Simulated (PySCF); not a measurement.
Gas-phase reaction: SiO(OH)₂ + 2 Si + 2 H₂ = (H₂SiO)₃

Energies from PySCF (xtb for GFN2), thermal terms from the rigid-rotor harmonic-oscillator model, ideal gas at 1 bar. † marks an energy on the PBE0/def2-TZVP geometry and frequencies; other levels use their own. CCSD(T) freezes the core. Open shells (unrestricted): Si (multiplicity 3); the rest are closed-shell singlets. GFN2 has no spin-polarisation term. Spin-orbit splitting is ignored; it lowers the true energy and changes the entropy of Si. SiO(OH)₂, (H₂SiO)₃: computed as isolated molecules; such fragments, hydroxides, amides, oligomers or adducts are transient or little studied in the gas. CCSD(T) isn't extrapolated to the basis-set limit.

GFN2-xTB gives ΔH°(298 K) = -1549 kJ.

Question: What do PBE0/def2-SVP†, HF/def2-TZVP†, CCSD(T)/def2-SVP† give?

Answer: PBE0/def2-SVP†: -1274 kJ; HF/def2-TZVP†: -1182 kJ; CCSD(T)/def2-SVP†: -1210 kJ. For scale, ΔH°(298 K) is -1549 kJ at this level, -1319 kJ at ωB97M-V/def2-TZVP†, and runs from -1549 to -1151 kJ over the 18 levels computed († marks an energy on the PBE0/def2-TZVP geometry).
